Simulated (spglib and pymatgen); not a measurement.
Space group P4₂/nmc, origin choice 1 (No. 137); a = b = 7.1796 Å, c = 11.1496 Å, α = β = γ = 90.00°

```csv
atom,site,symmetry,x,y,z
Ba,4d,2mm.,0.0000,0.5000,0.2444
Si,8f,..2,0.2262,0.2262,0.0000
Cu,4c,2mm.,0.0000,0.0000,0.3780
O,8g,.m.,0.0000,0.2647,0.0027
O,16h,1,0.3086,0.3064,0.1254
```

Which reflections appear in the electron diffraction pattern down [011]?

one of each Friedel pair, out to 0.75 1/Å (kinematic intensities, thin crystal, no double diffraction; above 0.5 % of the strongest):

```tsv
hkl	g (1/Å)	d (Å)	I (%)
0 1 -1	0.166	6.036	2.6
200	0.279	3.590	0.8
2 1 -1	0.324	3.085	8.8
2 -1 1	0.324	3.085	8.8
0 2 -2	0.331	3.018	100
2 2 -2	0.433	2.310	11
2 -2 2	0.433	2.310	11
0 3 -3	0.497	2.012	1.0
400	0.557	1.795	90
2 3 -3	0.570	1.755	9.9
2 -3 3	0.570	1.755	9.9
4 2 -2	0.648	1.543	21
4 -2 2	0.648	1.543	21
0 4 -4	0.663	1.509	15
4 3 -3	0.747	1.339	0.8
4 -3 3	0.747	1.339	0.8
```

The structure is the DFT-relaxed one (GGA, GGA+U or r2SCAN) of Materials Project entry mp-1201761. (spglib and pymatgen; tolerance 0.01 Å.)
